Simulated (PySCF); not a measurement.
Gas-phase reaction: 2 ICl ⇌ I2 + Cl2

Method: PySCF energies (xtb for GFN2) plus ideal-gas RRHO corrections (1 bar). † marks an energy on the PBE0/def2-TZVP geometry and frequencies; other levels use their own. CCSD(T) freezes the core. All species are closed-shell singlets. I: scalar-relativistic def2 core potential, no spin-orbit coupling. CCSD(T) isn't extrapolated to the basis-set limit; its ΔH°(298 K) is 15.3 kJ in def2-SVP and 22.7 kJ in def2-TZVPP. The harmonic model lacks anharmonicity and excited electronic states, which grow with temperature; levels with a mode under 35 cm⁻¹ are left out.

ΔH° and ΔS° at 298 K: CCSD(T)/def2-SVP† 15 kJ, -11 J/K; CCSD(T)/def2-TZVPP† 23 kJ, -11 J/K; GFN2-xTB 6 kJ, -12 J/K; PBE/def2-SVP 21 kJ, -11 J/K; PBE/def2-TZVP† 21 kJ, -11 J/K.

Q: With the heat capacities included, give log10 K (1 bar) at 800, 1200, 1400, 1600, 1800 K from CCSD(T)/def2-SVP†, CCSD(T)/def2-TZVPP†, GFN2-xTB, PBE/def2-SVP, PBE/def2-TZVP†.

A: 
```json
[
 {"T (K)": "800", "CCSD(T)/def2-SVP†": "-1.6", "CCSD(T)/def2-TZVPP†": "-2.1", "GFN2-xTB": "-1.0", "PBE/def2-SVP": "-1.9", "PBE/def2-TZVP†": "-2.0"},
 {"T (K)": "1200", "CCSD(T)/def2-SVP†": "-1.3", "CCSD(T)/def2-TZVPP†": "-1.6", "GFN2-xTB": "-0.9", "PBE/def2-SVP": "-1.5", "PBE/def2-TZVP†": "-1.5"},
 {"T (K)": "1400", "CCSD(T)/def2-SVP†": "-1.2", "CCSD(T)/def2-TZVPP†": "-1.5", "GFN2-xTB": "-0.9", "PBE/def2-SVP": "-1.4", "PBE/def2-TZVP†": "-1.4"},
 {"T (K)": "1600", "CCSD(T)/def2-SVP†": "-1.1", "CCSD(T)/def2-TZVPP†": "-1.3", "GFN2-xTB": "-0.8", "PBE/def2-SVP": "-1.3", "PBE/def2-TZVP†": "-1.3"},
 {"T (K)": "1800", "CCSD(T)/def2-SVP†": "-1.0", "CCSD(T)/def2-TZVPP†": "-1.3", "GFN2-xTB": "-0.8", "PBE/def2-SVP": "-1.2", "PBE/def2-TZVP†": "-1.2"}
]
```
